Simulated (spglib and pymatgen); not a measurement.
Simulated powder pattern, Cu Kα1, λ = 1.54056 Å (kinematic, ideal powder, no thermal factors, no anomalous dispersion; the 14 strongest lines at most, above 1 %, up to 2θ = 90°):

```json
[
 {"2θ (°)": "14.34", "I/Imax (%)": "48"},
 {"2θ (°)": "16.57", "I/Imax (%)": "41"},
 {"2θ (°)": "23.52", "I/Imax (%)": "57"},
 {"2θ (°)": "28.91", "I/Imax (%)": "19"},
 {"2θ (°)": "33.51", "I/Imax (%)": "100"},
 {"2θ (°)": "37.61", "I/Imax (%)": "48"},
 {"2θ (°)": "41.35", "I/Imax (%)": "86"},
 {"2θ (°)": "43.99", "I/Imax (%)": "11"},
 {"2θ (°)": "48.12", "I/Imax (%)": "18"},
 {"2θ (°)": "54.23", "I/Imax (%)": "24"},
 {"2θ (°)": "65.28", "I/Imax (%)": "53"},
 {"2θ (°)": "70.42", "I/Imax (%)": "10"},
 {"2θ (°)": "80.27", "I/Imax (%)": "11"},
 {"2θ (°)": "85.08", "I/Imax (%)": "14"}
]
```

Task: To which candidate does the pattern belong?
(A) CoH4(NO4)2, P2₁/c (No. 14), a = 5.8465 Å, b = 8.6959 Å, c = 8.2666 Å, α = γ = 90.00°, β = 128.83°
(B) K2V2CoO7, P-42₁m (No. 113), a = b = 8.5861 Å, c = 5.7129 Å, α = β = γ = 90.00°
(C) K4Ru(NO2)6, R-3, hexagonal axes (No. 148), a = b = 7.5988 Å, c = 22.5699 Å, α = β = 90.00°, γ = 120.00°
(D) K3Co(NO2)6, Fm-3 (No. 202), a = b = c = 10.6879 Å, α = β = γ = 90.00°

Result: D, K3Co(NO2)6, Fm-3 (No. 202), a = b = c = 10.6879 Å, α = β = γ = 90.00°

Other candidates: K2V2CoO7, DFT-relaxed, Materials Project mp-1190373; K4Ru(NO2)6, DFT-relaxed, Materials Project mp-557385; CoH4(NO4)2, DFT-relaxed, Materials Project mp-1192975.

Structure: Materials Project mp-20299, relaxed with DFT. Analysis: spglib and pymatgen, 0.01 Å.
